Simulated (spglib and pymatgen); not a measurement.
Space group R3, hexagonal axes (No. 146); a = b = 6.6953 Å, c = 8.2651 Å, α = β = 90.00°, γ = 120.00°

```
atom  site  symmetry       x       y       z
----  ----  --------  ------  ------  ------
Ga      3a        3.  0.0000  0.0000  0.6668
Ga      9b         1  0.0351  0.2634  0.1091
Ni      9b         1  0.6449  0.0748  0.2146
Pt      3a        3.  0.0000  0.0000  0.3621
```

Problem. Can this crystal be polar, piezoelectric or chiral, and how many independent tensor components has it?

Solution. 
```
Quantity                                                                                                             Result
------------------------  -------------------------------------------------------------------------------------------------
Point group                                                                                                               3
Centre of inversion                                                                                                      no
Chiral (Sohncke) group                                                                                                  yes
Spontaneous polarisation                                                                              allowed, components z
Dielectric tensor                                                                     2 independent; non-zero ε11, ε22, ε33
Piezoelectric tensor                6 independent; non-zero d11, d12, d14, d15, d16, d21, d22, d24, d25, d26, d31, d32, d33
Elastic tensor            7 independent; non-zero C11, C12, C13, C14, C15, C22, C23, C24, C25, C33, C44, C46, C55, C56, C66
```

(Cartesian frame: a along x, b in the xy plane; Voigt indices.)

The structure is the DFT-relaxed one (GGA, GGA+U or r2SCAN) of Materials Project entry mp-1224838. By spglib and pymatgen, symprec 0.01 Å.
